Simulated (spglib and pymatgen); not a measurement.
Film: Zr2CoNi, Amm2 (No. 38), a = 4.0670 Å, b = 3.2484 Å, c = 9.8349 Å, α = β = γ = 90.00°.

Substrate: Al2O3, R-3c, hexagonal axes (No. 167), a = b = 4.8050 Å, c = 13.1162 Å, α = β = 90.00°, γ = 120.00°; face (100).

**Question.** Find a small coincidence cell for low-index faces of Zr2CoNi on Al2O3 (100), and its misfit.

**Answer.** This is not unique; one that fits is lattice matching after Zur and McGill, cells up to 250 Å², about 3 % in length and 1 % in angle, strain as put on the film; geometry alone, chemistry at the interface ignored.

```json
[
 {"film face": "(100)", "film meshes": "8", "substrate meshes": "2", "area (Å²)": "126.0", "side 1 (Å)": "9.61", "side 2 (Å)": "13.12", "angle (°)": "90.0", "strain 1 (%)": "-2.3", "strain 2 (%)": "+0.9"},
 {"film face": "(010)", "film meshes": "none", "substrate meshes": "–", "area (Å²)": "–", "side 1 (Å)": "–", "side 2 (Å)": "–", "angle (°)": "–", "strain 1 (%)": "–", "strain 2 (%)": "–"},
 {"film face": "(001)", "film meshes": "none", "substrate meshes": "–", "area (Å²)": "–", "side 1 (Å)": "–", "side 2 (Å)": "–", "angle (°)": "–", "strain 1 (%)": "–", "strain 2 (%)": "–"},
 {"film face": "(110)", "film meshes": "none", "substrate meshes": "–", "area (Å²)": "–", "side 1 (Å)": "–", "side 2 (Å)": "–", "angle (°)": "–", "strain 1 (%)": "–", "strain 2 (%)": "–"}
]
```

Al2O3: Structure: Materials Project mp-1143, relaxed with DFT.

Structure: Materials Project mp-1215600, relaxed with DFT. Worked out with spglib and pymatgen to 0.01 Å.
